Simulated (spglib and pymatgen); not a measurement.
This cell was written in a non-standard basis with a shifted origin.

```
Y4C7
1.0
    1.67220    -0.89827    -6.18220
  -10.73971    11.41319     3.18238
    1.75634     3.10999     1.00381
C Y
14 8
Direct
  0.33036   0.36664   0.41435
  0.53980   0.07608   0.70491
  0.27687   0.68741   0.89274
  0.33506   0.77491   0.65305
  0.42920   0.86664   0.44859
  0.84477   0.75531   0.82484
  0.98450   0.97136   0.07675
  0.24104   0.27491   0.39335
  0.63864   0.57608   0.73915
  0.72796   0.66781   0.76015
  0.69213   0.25531   0.26076
  0.98450   0.47136   0.57675
  0.63394   0.16781   0.50045
  0.12423   0.18741   0.32866
  0.18944   0.91597   0.76509
  0.66087   0.80839   0.18474
  0.30022   0.52675   0.15431
  0.77956   0.02675   0.38841
  0.98681   0.63433   0.35880
  0.66878   0.41597   0.99919
  0.30813   0.13433   0.96876
  0.98219   0.30839   0.79470
```

Task: Determine the space group and list the independent atoms.

Result: Monoclinic, point group 2/m, Pearson symbol mP22; the primitive cell holds 22 atoms. Sites, in one of the equivalent choices of origin:

Space group P2₁/c (No. 14); a = 3.7100 Å, b = 13.7120 Å, c = 6.4671 Å, α = γ = 90.00°, β = 104.64°

```tsv
atom	site	symmetry	x	y	z
Y	4e	1	0.6329	0.0554	0.2603
Y	4e	1	0.0550	0.8370	0.1607
C	2a	-1	0.0000	0.0000	0.0000
C	4e	1	0.5320	0.2161	0.0763
C	4e	1	0.3799	0.3035	0.0470
C	4e	1	0.2671	0.3953	0.0494
```

Coordinates from mp-9530 of the Materials Project (computed, not measured). By spglib and pymatgen, symprec 0.01 Å.
